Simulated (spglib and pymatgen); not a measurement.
Space group I4/mmm (No. 139); a = 4.0057 Å, b = 4.0057 Å, c = 13.4020 Å, α = 90.00°, β = 90.00°, γ = 90.00°

```csv
atom,site,symmetry,x,y,z
K,2a,4/mmm,0.0000,0.0000,0.0000
As,4e,4mm,0.0000,0.0000,0.3523
Rh,4d,-4m2,0.0000,0.5000,0.2500
```

Problem. List the strongest reflections for Co Kα radiation (λ = 1.79026 Å).

Solution. Simulated powder pattern, Co Kα, λ = 1.79026 Å (kinematic, ideal powder, no thermal factors, no anomalous dispersion; the 30 strongest lines at most, above 1 %, up to 2θ = 90°):

```json
[
 {"2θ (°)": "15.35", "d (Å)": "6.701", "I/Imax (%)": "100", "hkl": "(002)"},
 {"2θ (°)": "26.97", "d (Å)": "3.838", "I/Imax (%)": "6.1", "hkl": "(101)"},
 {"2θ (°)": "30.99", "d (Å)": "3.351", "I/Imax (%)": "6.5", "hkl": "(004)"},
 {"2θ (°)": "34.93", "d (Å)": "2.982", "I/Imax (%)": "42", "hkl": "(103)"},
 {"2θ (°)": "40.13", "d (Å)": "2.609", "I/Imax (%)": "37", "hkl": "(112)"},
 {"2θ (°)": "47.38", "d (Å)": "2.228", "I/Imax (%)": "1.4", "hkl": "(105)"},
 {"2θ (°)": "48.89", "d (Å)": "2.163", "I/Imax (%)": "43", "hkl": "(114)"},
 {"2θ (°)": "53.09", "d (Å)": "2.003", "I/Imax (%)": "30", "hkl": "(200)"},
 {"2θ (°)": "55.61", "d (Å)": "1.919", "I/Imax (%)": "15", "hkl": "(202)"},
 {"2θ (°)": "60.55", "d (Å)": "1.776", "I/Imax (%)": "1.5", "hkl": "(211)"},
 {"2θ (°)": "61.38", "d (Å)": "1.754", "I/Imax (%)": "32", "hkl": "(116)"},
 {"2θ (°)": "62.42", "d (Å)": "1.727", "I/Imax (%)": "3.0", "hkl": "(107)"},
 {"2θ (°)": "62.76", "d (Å)": "1.719", "I/Imax (%)": "3.1", "hkl": "(204)"},
 {"2θ (°)": "64.60", "d (Å)": "1.675", "I/Imax (%)": "5.0", "hkl": "(008)"},
 {"2θ (°)": "65.14", "d (Å)": "1.663", "I/Imax (%)": "14", "hkl": "(213)"},
 {"2θ (°)": "76.75", "d (Å)": "1.442", "I/Imax (%)": "1.5", "hkl": "(118)"},
 {"2θ (°)": "78.40", "d (Å)": "1.416", "I/Imax (%)": "9.7", "hkl": "(220)"},
 {"2θ (°)": "79.78", "d (Å)": "1.396", "I/Imax (%)": "1.4", "hkl": "(109)"},
 {"2θ (°)": "80.48", "d (Å)": "1.386", "I/Imax (%)": "5.3", "hkl": "(222)"},
 {"2θ (°)": "83.81", "d (Å)": "1.340", "I/Imax (%)": "2.8", "hkl": "(0 0 10)"},
 {"2θ (°)": "86.36", "d (Å)": "1.308", "I/Imax (%)": "2.6", "hkl": "(217)"},
 {"2θ (°)": "86.66", "d (Å)": "1.304", "I/Imax (%)": "1.2", "hkl": "(224)"},
 {"2θ (°)": "88.31", "d (Å)": "1.285", "I/Imax (%)": "8.9", "hkl": "(208)"},
 {"2θ (°)": "88.81", "d (Å)": "1.279", "I/Imax (%)": "3.1", "hkl": "(303)"}
]
```

Coordinates from mp-34232 of the Materials Project (computed, not measured). By spglib and pymatgen, symprec 0.01 Å.
